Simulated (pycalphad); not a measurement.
CALPHAD calculation (pycalphad, COST 507 light-alloy database (1999)), 1 atm. These are 1990s assessments: newer ones move some temperatures and phases. Kinetics are ignored, which matters at the lower temperatures.

# Al-17.66Ta (wt.%): equilibrium cooling sequence

```json
[
 {"T (°C)": "1348.6", "phases above": "liquid", "phases below": "AL3M_D022 + liquid"},
 {"T (°C)": "660.9", "phases above": "AL3M_D022 + liquid", "phases below": "AL3M_D022 + fcc"}
]
```

Changes were sought between steps of 50 K, so a narrower field can be missed.

Database names, with the compositions (at.%) that they take in these runs: AL3M_D022: Al 75 Ta 25.
